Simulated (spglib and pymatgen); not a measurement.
# LiBH₄ structure problem

```
LiBH4
1.0
    6.95080     0.00000     0.00000
    0.00000     4.33804     0.00000
    0.00000     0.00000     6.62037
Li B H
4 4 16
Cartesian
  1.11046   1.08451   0.72222
  5.84034   3.25353   5.89815
  2.36494   3.25353   4.03240
  4.58586   1.08451   2.58797
  2.10929   1.08451   2.83550
  4.84151   3.25353   3.78487
  1.36611   3.25353   6.14569
  5.58469   1.08451   0.47468
  2.09205   2.27860   6.13980
  4.85875   2.05944   0.48057
  1.38335   2.05944   2.82961
  5.56745   2.27860   3.79076
  5.56745   4.22846   3.79076
  1.38335   0.10958   2.82961
  4.85875   0.10958   0.48057
  2.09205   4.22846   6.13980
  6.31258   1.08451   6.11974
  0.63822   3.25353   0.50063
  4.11362   3.25353   2.80955
  2.83718   1.08451   3.81082
  2.77865   1.08451   1.81444
  4.17215   3.25353   4.80593
  0.69675   3.25353   5.12463
  6.25405   1.08451   1.49574
```

**Question.** Compute the reciprocal basis b1, b2, b3 (a_i·b_j = 2π δ_ij).

**Answer.** rows in 1/Å:
```
0.9040  0.0000  0.0000
0.0000  1.4484  0.0000
0.0000  0.0000  0.9491
```

Zone volume 1.243 Å⁻³.

**Question.** How many irreducible k-points remain of a Γ-centred 5×8×5 mesh, with time reversal?

**Answer.** 45 of 200.

The structure is the DFT-relaxed one (GGA, GGA+U or r2SCAN) of Materials Project entry mp-30209. By spglib and pymatgen, symprec 0.01 Å.
